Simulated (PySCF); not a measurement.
Gas-phase reaction: Al + 4 NH₃ = AlH₃.NH₃ + 3 NH₂

Computed with PySCF (xtb for GFN2) and rigid-rotor harmonic-oscillator thermochemistry at 1 bar. † marks an energy on the PBE0/def2-TZVP geometry and frequencies; other levels use their own. CCSD(T) freezes the core. 6-31G* has spherical d functions here. Open shells (unrestricted): Al (multiplicity 2), NH₂ (multiplicity 2); the rest are closed-shell singlets. GFN2 has no spin-polarisation term. Spin-orbit splitting is ignored; it lowers the true energy and changes the entropy of Al. B3LYP is the form with VWN-RPA correlation. Adducts (AlH₃.NH₃) have no counterpoise correction, and HF, PBE, BLYP, B3LYP and PBE0 lack dispersion. AlH₃.NH₃: computed as isolated molecules; such fragments, hydroxides, amides, oligomers or adducts are transient or little studied in the gas. CCSD(T) isn't extrapolated to the basis-set limit.

```tsv
level	ΔH°(298 K), kJ
B3LYP/def2-TZVP†	348
BLYP/def2-TZVP†	…
CCSD(T)/def2-TZVPP†	355
GFN2-xTB	…
HF/6-31G*	…
r2SCAN/def2-TZVP†	307
```

Q: Complete the blanks.

A: 
- BLYP/def2-TZVP†, ΔH°(298 K), kJ: 364
- GFN2-xTB, ΔH°(298 K), kJ: 260
- HF/6-31G*, ΔH°(298 K), kJ: 132
